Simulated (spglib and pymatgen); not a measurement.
# NdZnSn in P6₃/mmc

```cif
data_Nd4Sn4Zn4
_chemical_formula_sum 'Nd4 Zn4 Sn4'
_space_group_name_H-M_alt 'P63/mmc'
_space_group_IT_number 194
_space_group_name_Hall '-P 6c 2c'
_cell_length_a 4.52389
_cell_length_b 4.52389
_cell_length_c 16.79666
_cell_angle_alpha 90.000
_cell_angle_beta 90.000
_cell_angle_gamma 120.000
loop_
_atom_site_label
_atom_site_type_symbol
_atom_site_symmetry_multiplicity
_atom_site_Wyckoff_symbol
_atom_site_fract_x
_atom_site_fract_y
_atom_site_fract_z
_atom_site_occupancy
Nd1 Nd 2 b 0.00000 0.00000 0.25000 1
Nd2 Nd 2 a 0.00000 0.00000 0.00000 1
Zn1 Zn 4 f 0.33333 0.66667 0.15741 1
Sn1 Sn 4 f 0.66667 0.33333 0.11643 1
```

Question: Do the factor-group analysis of the Γ-point phonons.

Answer: Point group 6/mmm, 12 atoms in the primitive cell, 36 modes. Γ = 2A1g + 3B1g + 2E1g + 3E2g + 4A2u + 3B2u + 4E1u + 3E2u. Acoustic: A2u + E1u. IR active: 3A2u + 3E1u. Raman active: 2A1g + 2E1g + 3E2g. Silent: 3B1g + 3B2u + 3E2u. (Labels as in phonopy's character tables, standard setting.)

Question: Can this crystal be polar, piezoelectric or chiral, and how many independent tensor components has it?

Answer: 
* **Point group**: 6/mmm
* **Centre of inversion**: yes
* **Chiral (Sohncke) group**: no
* **Spontaneous polarisation**: forbidden
* **Dielectric tensor**: 2 independent; non-zero ε11, ε22, ε33
* **Piezoelectric tensor**: all zero
* **Elastic tensor**: 5 independent; non-zero C11, C12, C13, C22, C23, C33, C44, C55, C66

(Cartesian frame: a along x, b in the xy plane; Voigt indices.)

The structure is the DFT-relaxed one (GGA, GGA+U or r2SCAN) of Materials Project entry mp-20201. (spglib and pymatgen; tolerance 0.01 Å.)
